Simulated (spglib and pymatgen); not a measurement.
Given:

```
HoAlRh
1.0
    6.84681     0.00000     0.00000
    0.00000     4.12765     0.00000
    0.00000     0.00000     7.94350
Ho Al Rh
4 4 4
Cartesian
  3.67968   1.03191   6.51677
  3.16713   3.09574   1.42673
  6.59053   3.09574   2.54502
  0.25628   1.03191   5.39848
  4.34533   1.03191   3.49657
  2.50148   3.09574   4.44693
  5.92489   3.09574   7.46832
  0.92192   1.03191   0.47518
  5.22911   1.03191   0.96275
  1.61770   3.09574   6.98075
  5.04110   3.09574   4.93450
  1.80571   1.03191   3.00900
```

Problem. Reduce this cell to its standard setting and name the space group.

Solution. Orthorhombic, point group mmm, Pearson symbol oP12; the primitive cell holds 12 atoms. Sites, in one of the equivalent choices of origin:

Space group Pnma (No. 62); a = 6.8468 Å, b = 4.1277 Å, c = 7.9435 Å, α = 90.00°, β = 90.00°, γ = 90.00°

| atom | site | symmetry | x | y | z |
|---|---|---|---|---|---|
| Ho | 4c | .m. | 0.0374 | 0.2500 | 0.6796 |
| Al | 4c | .m. | 0.1347 | 0.2500 | 0.0598 |
| Rh | 4c | .m. | 0.2637 | 0.2500 | 0.3788 |

The structure is the DFT-relaxed one (GGA, GGA+U or r2SCAN) of Materials Project entry mp-1212088. Analysis: spglib and pymatgen, 0.01 Å.
